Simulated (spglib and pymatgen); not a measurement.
# Ce₃SnN in Pm-3m

```cif
data_Ce3NSn
_chemical_formula_sum 'Ce3 Sn1 N1'
_space_group_name_H-M_alt 'Pm-3m'
_space_group_IT_number 221
_space_group_name_Hall '-P 4 2 3'
_cell_length_a 4.97330
_cell_length_b 4.97330
_cell_length_c 4.97330
_cell_angle_alpha 90.000
_cell_angle_beta 90.000
_cell_angle_gamma 90.000
loop_
_atom_site_label
_atom_site_type_symbol
_atom_site_symmetry_multiplicity
_atom_site_Wyckoff_symbol
_atom_site_fract_x
_atom_site_fract_y
_atom_site_fract_z
_atom_site_occupancy
Ce1 Ce 3 d 0.00000 0.00000 0.50000 1
Sn1 Sn 1 b 0.50000 0.50000 0.50000 1
N1 N 1 a 0.00000 0.00000 0.00000 1
```

**Question.** Do the factor-group analysis of the Γ-point phonons.

**Answer.** Point group m-3m, 5 atoms in the primitive cell, 15 modes. Γ = 4T1u + T2u. Acoustic: T1u. IR active: 3T1u. Raman active: none. Silent: T2u. (Labels as in phonopy's character tables, standard setting.)

Structure: Materials Project mp-1206922, relaxed with DFT. By spglib and pymatgen, symprec 0.01 Å.
